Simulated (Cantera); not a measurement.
# Reactions in the system F-Li-N

Source: NASA polynomial tables (part measured, part estimated), evaluated in Cantera. Values are per mole of reaction as written; species without (g) are pure solids or liquids, kept so even where they would boil at 1 bar.

NF₃(g) + 6 Li(g) ⇌ 3 LiF + Li₃N

```json
[
 {"T (K)": "525", "ΔH° (kJ)": "-2830.3", "ΔS° (J/K)": "-901.8", "ΔG° (kJ)": "-2356.8", "log10 K": "234.49"},
 {"T (K)": "575", "ΔH° (kJ)": "-2827.4", "ΔS° (J/K)": "-896.5", "ΔG° (kJ)": "-2311.9", "log10 K": "210.01"},
 {"T (K)": "625", "ΔH° (kJ)": "-2824.1", "ΔS° (J/K)": "-891.1", "ΔG° (kJ)": "-2267.2", "log10 K": "189.48"},
 {"T (K)": "675", "ΔH° (kJ)": "-2820.6", "ΔS° (J/K)": "-885.7", "ΔG° (kJ)": "-2222.8", "log10 K": "172.01"},
 {"T (K)": "725", "ΔH° (kJ)": "-2816.8", "ΔS° (J/K)": "-880.2", "ΔG° (kJ)": "-2178.6", "log10 K": "156.96"},
 {"T (K)": "775", "ΔH° (kJ)": "-2812.6", "ΔS° (J/K)": "-874.6", "ΔG° (kJ)": "-2134.8", "log10 K": "143.88"},
 {"T (K)": "825", "ΔH° (kJ)": "-2808.2", "ΔS° (J/K)": "-869.1", "ΔG° (kJ)": "-2091.2", "log10 K": "132.40"},
 {"T (K)": "875", "ΔH° (kJ)": "-2803.4", "ΔS° (J/K)": "-863.4", "ΔG° (kJ)": "-2047.9", "log10 K": "122.25"},
 {"T (K)": "925", "ΔH° (kJ)": "-2798.3", "ΔS° (J/K)": "-857.8", "ΔG° (kJ)": "-2004.8", "log10 K": "113.21"},
 {"T (K)": "975", "ΔH° (kJ)": "-2792.8", "ΔS° (J/K)": "-852.0", "ΔG° (kJ)": "-1962.1", "log10 K": "105.11"},
 {"T (K)": "1025", "ΔH° (kJ)": "-2787.1", "ΔS° (J/K)": "-846.3", "ΔG° (kJ)": "-1919.6", "log10 K": "97.82"}
]
```

3 F(g) + Li₃N ⇌ NF₃(g) + 3 Li(g)

| T (K) | ΔH° (kJ) | ΔS° (J/K) | ΔG° (kJ) | log10 K |
|---|---|---|---|---|
| 525 | 265.7 | 121.2 | 202.0 | -20.10 |
| 575 | 263.9 | 118.0 | 196.1 | -17.81 |
| 625 | 262.1 | 114.9 | 190.2 | -15.90 |
| 675 | 260.1 | 111.9 | 184.6 | -14.28 |
| 725 | 258.0 | 108.8 | 179.1 | -12.90 |
| 775 | 255.7 | 105.8 | 173.7 | -11.71 |
| 825 | 253.2 | 102.7 | 168.5 | -10.67 |
| 875 | 250.6 | 99.6 | 163.4 | -9.76 |
| 925 | 247.8 | 96.5 | 158.5 | -8.95 |
| 975 | 244.8 | 93.4 | 153.8 | -8.24 |
| 1025 | 241.7 | 90.3 | 149.2 | -7.60 |
